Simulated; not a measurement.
System: Si-vacancy pair (Si on one host Co site, one Co site vacant) in hcp Co, ferromagnetic (neutral cell). Computed with PBE, PAW (plane waves to 420 eV).

Input file:

Input for a build of the program from before 0.2:
```yaml
crystal:
  lattice:
    - [7.47875006, 0.0, 0.0]
    - [-3.73937503, 6.47678754, 0.0]
    - [0.0, 0.0, 8.0652288]
  atoms:
    - { symbol: Si, position: [0.1120385, 0.2219073, 0.1286881] }
    - { symbol: Co, position: [0.1058398, 0.2161226, 0.6241109], spin: 1.7 }
    - { symbol: Co, position: [0.1099303, 0.5527031, 0.1259814], spin: 1.7 }
    - { symbol: Co, position: [0.1104651, 0.5532703, 0.6246269], spin: 1.7 }
    - { symbol: Co, position: [0.1096745, 0.8909453, 0.1258574], spin: 1.7 }
    - { symbol: Co, position: [0.1106753, 0.8903338, 0.6244014], spin: 1.7 }
    - { symbol: Co, position: [0.4450993, 0.223552, 0.1254336], spin: 1.7 }
    - { symbol: Co, position: [0.4433531, 0.220573, 0.6253468], spin: 1.7 }
    - { symbol: Co, position: [0.4452815, 0.5551242, 0.1255683], spin: 1.7 }
    - { symbol: Co, position: [0.442253, 0.5541421, 0.625546], spin: 1.7 }
    - { symbol: Co, position: [0.4456356, 0.8898266, 0.1262669], spin: 1.7 }
    - { symbol: Co, position: [0.4446051, 0.8885679, 0.6262933], spin: 1.7 }
    - { symbol: Co, position: [0.7794235, 0.2213575, 0.135758], spin: 1.7 }
    - { symbol: Co, position: [0.7838216, 0.2116224, 0.6305507], spin: 1.7 }
    - { symbol: Co, position: [0.7778123, 0.5561775, 0.1252467], spin: 1.7 }
    - { symbol: Co, position: [0.7766029, 0.5548848, 0.6266179], spin: 1.7 }
    - { symbol: Co, position: [0.7965165, 0.9032137, 0.1339238], spin: 1.7 }
    - { symbol: Co, position: [0.7718894, 0.8925348, 0.6265449], spin: 1.7 }
    - { symbol: Co, position: [0.2138306, 0.1156772, 0.374433], spin: 1.7 }
    - { symbol: Co, position: [0.221712, 0.1126073, 0.8770248], spin: 1.7 }
    - { symbol: Co, position: [0.2125154, 0.4325583, 0.3811601], spin: 1.7 }
    - { symbol: Co, position: [0.2213511, 0.4417467, 0.8771976], spin: 1.7 }
    - { symbol: Co, position: [0.2219203, 0.7780668, 0.3749702], spin: 1.7 }
    - { symbol: Co, position: [0.2205857, 0.7764981, 0.8761947], spin: 1.7 }
    - { symbol: Co, position: [0.5594278, 0.1074525, 0.3845681], spin: 1.7 }
    - { symbol: Co, position: [0.5580555, 0.1124827, 0.8770768], spin: 1.7 }
    - { symbol: Co, position: [0.5570698, 0.4455314, 0.3773514], spin: 1.7 }
    - { symbol: Co, position: [0.555929, 0.443833, 0.8739384], spin: 1.7 }
    - { symbol: Co, position: [0.549319, 0.7811935, 0.3784116], spin: 1.7 }
    - { symbol: Co, position: [0.5574277, 0.7776284, 0.8773237], spin: 1.7 }
    - { symbol: Co, position: [0.8914988, 0.1123158, 0.8794975], spin: 1.7 }
    - { symbol: Co, position: [0.8845997, 0.4473514, 0.3829404], spin: 1.7 }
    - { symbol: Co, position: [0.8863988, 0.4422357, 0.8745925], spin: 1.7 }
    - { symbol: Co, position: [0.8815772, 0.7804428, 0.3826517], spin: 1.7 }
    - { symbol: Co, position: [0.8863654, 0.7772236, 0.8747652], spin: 1.7 }
  symmetry: { detect: false }
basis:
  ecutwfc: 420
  ecutrho_ratio: 4
  xc_grid: 2
kpoints:
  mp_grid: { grid: [2, 2, 2], shift: [0.0, 0.0, 0.5] }
hamiltonian:
  xc: pbe
  dispersion: none
  pseudopotentials: { kind: paw }
magnetization:
  spin_polarized: true
scf:
  occupations: { method: fermi_dirac, width: 0.1 }
  n_bands: 368
  lower_state_search: "off"
relax:
  f_tol: 0.025
  max_steps: 70
  adjacent_minimum: "off"
  escape_saddle: false
output:
  forces: true
```

Output (shortened: later set-up and iteration lines, positions, band rows cut):

```
WARN scf.n_bands = 368 hosts the net moment |M| = 57.8000 μB (N_el = 582) but caps the reachable moment at 2·n_bands − N_el = 154.0000 μB, below the 384 bands …
Relaxation: its limit of steps is 70 (relax.max_steps)
WARN dft: RAYON_NUM_THREADS=8 ignored (pool sized by the plan → 8); use --threads N
Pseudopotentials: kind: paw
Pseudopotential: Si, paw, valence charge 4
Pseudopotential: Co, paw, valence charge 17
Functional definition: PBE
Crystal: 35 atoms, lattice volume = 390.666 Å³
Basis set: ecut = 420 eV, 7707 PW (Γ), exchange–correlation on 100×100×108 points (8 copies of the dense FFT grid, shifted against one another)
Bands: 368, of which v1, the nominal top of the filled ones, is band 291 counted from 1 (290 counted from 0)
Symmetry: 1 space group operations
k-points: 4 of 8 (time reversal used)
Initial density: superposition of atomic densities (chi_scale 0.1, normalization cell)
Starting moments: Σ|m| = 57.8 μB on 34 of 35 sites
Initial wavefunctions: pseudopotential atomic-orbital guess
Eigensolver: davidson
Functional: x = pbe(κ = 0.804, μ = 0.2195149727645171), c = pbe(β = 0.06672455060314922)
iter 1 solved again at ethr=1.44e-3 eV; its pass at ethr=3.10e-3 eV (dr2=8.38e0 eV) is discarded
SCF iter   1: F=—  HF=-174923.792095 eV  |F-HF|=—  |Δ(HF+E_count)|=         —  Δρ=4.79e-2 (↑1.84e-2 ↓4.79e-2)  dr2=8.41e0  dr2_m=3.20e0  M=52.516 μB ∫|m|=54.034 μB  β_m=0.30  ethr=1.44e-3  ⟨swp⟩=2.0  Hψ=11937  notcnv=0
all-band conjugate gradients solve this SCF's bands
preconditioner: auto → Kerker (q_TF=auto, 2.916 Å⁻¹)
spin=Collinear: Kerker preconditioning applied to the charge; magnetization (m = ρ↑ − ρ↓) channel mixes plain (no charge-response kernel on spin).
SCF iter   2: F=—  HF=-174924.417640 eV  |F-HF|=—  |Δ(HF+E_count)|=   6.26e-1  Δρ=3.73e-2 (↑2.11e-2 ↓3.73e-2)  dr2=4.92e0  dr2_m=2.11e0  M=52.494 μB ∫|m|=54.861 μB  β_m=0.30  ethr=1.44e-3  ⟨swp⟩=2.0  Hψ=3386  notcnv=0
SCF iter   3: F=—  HF=-174924.977639 eV  |F-HF|=—  |Δ(HF+E_count)|=   5.60e-1  Δρ=4.32e-2 (↑1.91e-2 ↓4.32e-2)  dr2=1.29e1  dr2_m=1.97e0  M=52.599 μB ∫|m|=55.632 μB  β_m=0.30  ethr=8.45e-4  ⟨swp⟩=2.0  Hψ=3499  notcnv=0  defer=126
SCF iter   4: F=—  HF=-174924.744916 eV  |F-HF|=—  |Δ(HF+E_count)|=   2.33e-1  Δρ=1.75e-2 (↑1.75e-2 ↓1.73e-2)  dr2=1.83e0  dr2_m=9.26e-1  M=52.675 μB ∫|m|=56.237 μB  β_m=0.30  ethr=8.45e-4  ⟨swp⟩=2.0  Hψ=3136  notcnv=0  defer=126
SCF iter   5: F=—  HF=-174924.932667 eV  |F-HF|=—  |Δ(HF+E_count)|=   1.88e-1  Δρ=2.06e-2 (↑1.59e-2 ↓2.06e-2)  dr2=2.05e0  dr2_m=7.60e-1  M=52.716 μB ∫|m|=56.715 μB  β_m=0.30  ethr=3.15e-4  ⟨swp⟩=2.1  Hψ=3883  notcnv=0  defer=126
SCF iter   6: F=—  HF=-174925.008172 eV  |F-HF|=—  |Δ(HF+E_count)|=   7.55e-2  Δρ=1.37e-2 (↑1.37e-2 ↓1.14e-2)  dr2=3.50e-1  dr2_m=4.81e-1  M=52.772 μB ∫|m|=57.110 μB  β_m=0.30  ethr=3.15e-4  ⟨swp⟩=2.0  Hψ=4075  notcnv=0  defer=188
SCF iter   7: F=—  HF=-174925.043042 eV  |F-HF|=—  |Δ(HF+E_count)|=   3.49e-2  Δρ=1.04e-2 (↑1.04e-2 ↓9.54e-3)  dr2=2.01e-1  dr2_m=3.12e-1  M=52.812 μB ∫|m|=57.440 μB  β_m=0.30  ethr=6.02e-5  ⟨swp⟩=1.0  Hψ=3052  notcnv=0  defer=188
SCF iter   8: F=—  HF=-174925.054676 eV  |F-HF|=—  |Δ(HF+E_count)|=   1.16e-2  Δρ=7.38e-3 (↑7.24e-3 ↓7.38e-3)  dr2=2.73e-2  dr2_m=1.87e-1  M=52.844 μB ∫|m|=57.709 μB  β_m=0.30  ethr=3.46e-5  ⟨swp⟩=1.6  Hψ=2903  notcnv=0  defer=188
SCF iter   9: F=—  HF=-174925.102690 eV  |F-HF|=—  |Δ(HF+E_count)|=   4.80e-2  Δρ=8.24e-3 (↑4.41e-3 ↓8.24e-3)  dr2=7.76e-2  dr2_m=1.29e-1  M=52.874 μB ∫|m|=57.935 μB  β_m=0.30  ethr=4.69e-6  ⟨swp⟩=2.0  Hψ=4174  notcnv=0  defer=188
SCF iter  10: F=—  HF=-174925.123055 eV  |F-HF|=—  |Δ(HF+E_count)|=   2.04e-2  Δρ=6.16e-3 (↑3.73e-3 ↓6.16e-3)  dr2=2.24e-2  dr2_m=8.54e-2  M=52.890 μB ∫|m|=58.106 μB  β_m=0.30  ethr=4.69e-6  ⟨swp⟩=2.0  Hψ=3799  notcnv=0  defer=188
SCF iter  11: F=—  HF=-174925.127386 eV  |F-HF|=—  |Δ(HF+E_count)|=   4.33e-3  Δρ=4.31e-3 (↑4.31e-3 ↓3.95e-3)  dr2=1.29e-2  dr2_m=5.72e-2  M=52.899 μB ∫|m|=58.240 μB  β_m=0.30  ethr=3.85e-6  ⟨swp⟩=2.1  Hψ=3601  notcnv=0  defer=188
Mixer restart at iter 11: flushing history
spin-set hold released at iteration 11 (site moments contracting)
SCF iter  12: F=—  HF=-174925.137277 eV  |F-HF|=—  |Δ(HF+E_count)|=   9.89e-3  Δρ=4.26e-3 (↑3.50e-3 ↓4.26e-3)  dr2=4.61e-2  dr2_m=4.35e-2  M=52.910 μB ∫|m|=58.349 μB  β_m=0.55  ethr=2.21e-6  ⟨swp⟩=2.0  Hψ=3821  notcnv=0  defer=188
SCF iter  13: F=—  HF=-174925.160975 eV  |F-HF|=—  |Δ(HF+E_count)|=   2.37e-2  Δρ=8.85e-3 (↑3.56e-3 ↓8.85e-3)  dr2=4.50e-1  dr2_m=4.85e-2  M=52.917 μB ∫|m|=58.496 μB  β_m=0.12  ethr=2.21e-6  ⟨swp⟩=2.0  Hψ=5231  notcnv=0  defer=188  recentre
SCF iter  14: F=—  HF=-174925.143000 eV  |F-HF|=—  |Δ(HF+E_count)|=   1.80e-2  Δρ=2.64e-3 (↑2.64e-3 ↓2.33e-3)  dr2=4.97e-3  dr2_m=2.08e-2  M=52.919 μB ∫|m|=58.462 μB  β_m=0.25  ethr=2.21e-6  ⟨swp⟩=2.0  Hψ=5048  notcnv=0  defer=188
SCF iter  15: F=—  HF=-174925.151282 eV  |F-HF|=—  |Δ(HF+E_count)|=   8.28e-3  Δρ=4.54e-4 (↑3.40e-4 ↓4.54e-4)  dr2=1.65e-3  dr2_m=2.91e-4  M=52.946 μB ∫|m|=58.777 μB  β_m=0.38  ethr=8.54e-7  ⟨swp⟩=2.0  Hψ=4503  notcnv=0  defer=188
SCF iter  16: F=—  HF=-174925.151124 eV  |F-HF|=—  |Δ(HF+E_count)|=   1.58e-4  Δρ=3.76e-4 (↑2.13e-4 ↓3.76e-4)  dr2=1.34e-3  dr2_m=8.93e-5  M=52.948 μB ∫|m|=58.788 μB  β_m=0.43  ethr=2.83e-7  ⟨swp⟩=1.0  Hψ=2696  notcnv=0  defer=188
SCF iter  17: F=—  HF=-174925.151121 eV  |F-HF|=—  |Δ(HF+E_count)|=   3.39e-6  Δρ=4.57e-4 (↑1.60e-4 ↓4.57e-4)  dr2=1.25e-3  dr2_m=1.21e-4  M=52.949 μB ∫|m|=58.787 μB  β_m=0.38  ethr=2.31e-7  ⟨swp⟩=1.0  Hψ=2696  notcnv=0  defer=188
SCF iter  18: F=—  HF=-174925.151099 eV  |F-HF|=—  |Δ(HF+E_count)|=   2.19e-5  Δρ=2.06e-4 (↑8.16e-5 ↓2.06e-4)  dr2=2.52e-4  dr2_m=2.67e-5  M=52.949 μB ∫|m|=58.787 μB  β_m=0.62  ethr=2.15e-7  ⟨swp⟩=1.0  Hψ=2696  notcnv=0  defer=188
SCF iter  19: F=—  HF=-174925.151121 eV  |F-HF|=—  |Δ(HF+E_count)|=   2.19e-5  Δρ=2.57e-4 (↑9.13e-5 ↓2.57e-4)  dr2=4.25e-4  dr2_m=2.89e-5  M=52.950 μB ∫|m|=58.787 μB  β_m=0.54  ethr=4.33e-8  ⟨swp⟩=2.2  Hψ=3845  notcnv=0  defer=188
SCF iter  20: F=—  HF=-174925.151117 eV  |F-HF|=—  |Δ(HF+E_count)|=   3.90e-6  Δρ=1.45e-4 (↑6.07e-5 ↓1.45e-4)  dr2=1.63e-4  dr2_m=9.21e-6  M=52.950 μB ∫|m|=58.787 μB  β_m=0.46  ethr=4.33e-8  ⟨swp⟩=1.0  Hψ=2696  notcnv=0  defer=188
SCF iter  21: F=—  HF=-174925.151113 eV  |F-HF|=—  |Δ(HF+E_count)|=   3.92e-6  Δρ=1.08e-4 (↑3.91e-5 ↓1.08e-4)  dr2=7.62e-5  dr2_m=5.06e-6  M=52.950 μB ∫|m|=58.787 μB  β_m=0.35  ethr=2.80e-8  ⟨swp⟩=1.0  Hψ=2696  notcnv=0  defer=188
SCF iter  22: F=-174925.151102 eV  HF=-174925.151110 eV  |F-HF|=8.40e-6  |Δ(HF+E_count)|=   2.62e-6  Δρ=3.12e-5 (↑1.87e-5 ↓3.12e-5)  dr2=1.39e-5  dr2_m=3.29e-7  M=52.950 μB ∫|m|=58.787 μB  ethr=2.68e-9  ⟨swp⟩=2.0  Hψ=7843  notcnv=0
SCF 1 converged in 22 iterations: F = -174925.151102 eV  dr2 = 1.39e-5
relax step   1: F+E_penalty+E_count = -174925.15110179 eV  Δ(F+E_penalty+E_count) = +0.000e0 eV  max|allowed force component| = 9.056e-1 eV/Å  Δτ_max = 0.0000 Å  (22 SCF iters, dr2 threshold 1.56e-5 eV, accepted)
density extrapolation: transplant  |δρ|_rms = 5.294e-2 e/Å³  SAD shift = 9.206e-2 e/Å³
Starting moments: Σ|m| = 57.8 μB on 34 of 35 sites; this step starts from the density that it was given
spin=Collinear: Kerker preconditioning applied to the charge; magnetization (m = ρ↑ − ρ↓) channel mixes plain (no charge-response kernel on spin).
SCF 2 converged in 10 iterations: F = -174925.297329 eV  dr2 = 3.93e-5
relax step   2: F+E_penalty+E_count = -174925.29732917 eV  Δ(F+E_penalty+E_count) = -1.462e-1 eV  max|allowed force component| = 6.254e-1 eV/Å  Δτ_max = 0.0356 Å  (10 SCF iters, dr2 threshold 5.13e-5 eV, accepted)
density extrapolation: transplant  |δρ|_rms = 5.297e-2 e/Å³  SAD shift = 2.114e-1 e/Å³
spin=Collinear: Kerker preconditioning applied to the charge; magnetization (m = ρ↑ − ρ↓) channel mixes plain (no charge-response kernel on spin).
SCF 3 converged in 16 iterations: F = -174925.425093 eV  dr2 = 1.02e-5
relax step   3: F+E_penalty+E_count = -174925.42509310 eV  Δ(F+E_penalty+E_count) = -1.278e-1 eV  max|allowed force component| = 6.005e-2 eV/Å  Δτ_max = 0.0844 Å  (16 SCF iters, dr2 threshold 2.44e-5 eV, accepted)
density extrapolation: transplant  |δρ|_rms = 5.306e-2 e/Å³  SAD shift = 2.801e-2 e/Å³
spin=Collinear: Kerker preconditioning applied to the charge; magnetization (m = ρ↑ − ρ↓) channel mixes plain (no charge-response kernel on spin).
SCF 4 converged in 18 iterations: F = -174925.426560 eV  dr2 = 2.26e-8
relax step   4: F+E_penalty+E_count = -174925.42655963 eV  Δ(F+E_penalty+E_count) = -1.467e-3 eV  max|allowed force component| = 1.155e-2 eV/Å  Δτ_max = 0.0076 Å  (18 SCF iters, accepted)
SCF converged after 18 iterations
Magnetization: 52.9577 μB (317.4789 up, 264.5211 down)
Absolute magnetization: 58.8343 μB (∫|ρ↑−ρ↓|, with the PAW one-centre terms)
Spin contamination: 0.9174 ħ² per cell (⟨S²⟩ above its minimum at these occupations)
Per-site moments (μB) at R_I (Å): [(-0.11260063441158855, 1.0106513165877804), (1.6828734317283545, 1.0077411179970777), (1.540158931231747, 1.0182520815682412), (1.665236787439156, 1.0188639016402972), (1.5397219713083519, 1.0183437304714205), (1.6650173598771036, 1.018920174428569), (1.5408106983831777, 1.0183927602119136), (1.6774432538320097, 1.0126749119604355), (1.5411799692900658, 1.0182271971280428), (1.6774189079127735, 1.0126350464920244), (1.6188008898768458, 1.0190512830596952), (1.6656036560092788, 1.0222178287635775), (1.5763005995313553, 1.0119620129072664), (1.7437637565092632, 1.0110761090241158), (1.6459251490792832, 1.0222960611341962), (1.6909849991677157, 1.015512681960565), (1.5765860676767645, 1.0122035427109966), (1.7438040504312762, 1.0110761090241158), (1.5491319471552165, 1.0077411179970777), (1.5598909476456115, 1.0126749119604355), (1.548858246663042, 1.0078627931704174), (1.5599813396478155, 1.0126350464920244), (1.6496262185742805, 1.0182520815682412), (1.6760967479684612, 1.022900246719437), (1.7248310211665399, 1.0119620129072664), (1.6705012999845825, 1.0183927602119136), (1.6515705368645932, 1.0221037662064485), (1.655732857393771, 1.015512681960565), (1.7245642329515625, 1.0122035427109966), (1.670488766621893, 1.0182271971280428), (1.4658693684903472, 1.0169470005684427), (1.7126613944405111, 1.013275726228101), (1.6672110527896915, 1.0196546719469828), (1.712796913085302, 1.0129512865191397), (1.6670273251011714, 1.0196281391287485)]
Free energy (F): -174925.426560 eV
Harris-Foulkes:  -174925.426560 eV  (|F-HF|=1.81e-8)
Internal energy: -174924.531360 eV  (E = F + TS)
E sigma→0 (E₀):  -174924.978960 eV
Entropy (-TS):   -0.895200 eV (-25.577 meV/atom)
Fermi energy:    17.980736 eV
--- Per-component energies (eV) ---
  E_band       = -8659.990392
  E_kinetic    = 15462.606831
  E_local      = -101943.660006  (includes V_loc(G=0)·N_el)
  E_nonlocal   = 15474.472010
  E_hartree    = 42995.233202
  E_xc         = -5458.202560
  E_vxc        = -7018.862860  (∫ρ·V_xc dr)
  E_paw        = -52034.699148  (= ΣΔE_a)
  E_vpaw       = -16625.015072  (= ΣTr[D̂ρ^β])
  E_aug_tail   = 0.002747  (compensation charges beyond the density's cutoff)
  E_ewald      = -89420.284437
  E_smearing   = -0.895200  (= −TS)
  E_closure    = 0.000000  (closes the sum)
  Σ components = -174925.426560   (vs F -174925.426560, Δ=0.00e0)
  [band-id]    e_kinetic+e_local+e_nonlocal+2·e_hartree+e_vxc+e_vpaw+e_augmentation_tail = -8659.989945   (vs E_band -8659.990392, Δ=4.47e-4)
--- Forces (eV/Å), atoms counted from 1 ---
  atom   1  Si     0.00422193     0.00236146     0.01154803
  atom   2  Co    -0.00398829     0.00271828    -0.00362466
  atom   3  Co    -0.00012710    -0.00009162     0.00495759
  atom   4  Co    -0.00048247     0.00193795     0.00579877
  atom   5  Co    -0.00023599     0.00081642     0.00373982
  atom   6  Co    -0.00076179    -0.00118734     0.00556265
  atom   7  Co     0.00562837    -0.00045166     0.00055812
  atom   8  Co     0.00200957     0.00007422     0.00170000
  atom   9  Co    -0.00184527     0.00078376     0.00375656
  atom  10  Co     0.00071407     0.00105548     0.00396242
  atom  11  Co     0.00518949    -0.00343001     0.00170262
  atom  12  Co     0.00051026    -0.00367029     0.00380712
  atom  13  Co    -0.00573514     0.00173458    -0.00436818
  atom  14  Co    -0.00470424     0.00278695    -0.00338468
  atom  15  Co    -0.00305720    -0.00225237     0.00485145
  atom  16  Co    -0.00051392    -0.00191707     0.00731273
  atom  17  Co    -0.00128466    -0.00139176    -0.00293990
  atom  18  Co     0.00401546     0.00009265    -0.00069439
  atom  19  Co     0.00138502     0.00279529    -0.00742412
  atom  20  Co     0.00428590     0.00102041    -0.00186275
  atom  21  Co    -0.00565552     0.00212774    -0.00757165
  atom  22  Co    -0.00218345    -0.00195451    -0.00323854
  atom  23  Co     0.00096294     0.00183828     0.00415861
  atom  24  Co    -0.00098189    -0.00052789    -0.00134398
  atom  25  Co     0.00033031    -0.00310264    -0.00289656
  atom  26  Co    -0.00070484    -0.00219243    -0.00381952
  atom  27  Co    -0.00455127     0.00278472    -0.00286170
  atom  28  Co    -0.00591008    -0.00052863    -0.00307767
  atom  29  Co     0.00542852     0.00276174    -0.00180977
  atom  30  Co     0.00816639     0.00217620    -0.00242382
  atom  31  Co    -0.00096017     0.00523415     0.00100108
  atom  32  Co     0.00221830    -0.00476600    -0.00581527
  atom  33  Co    -0.00099211    -0.00177525    -0.00136926
  atom  34  Co    -0.00001489    -0.00163880    -0.00167260
  atom  35  Co    -0.00037447    -0.00421665    -0.00221634
  max |Σ_I F_I| component: 5.34e-6 eV/Å
--- Band table ---
  band table: none
--- Relaxed structure (4 steps of the walk, 4 accepted, 0 SCFs on fresh bases) ---
  F+E_penalty+E_count = -174925.42655963 eV   max|allowed force component| = 1.155e-2 eV/Å
```
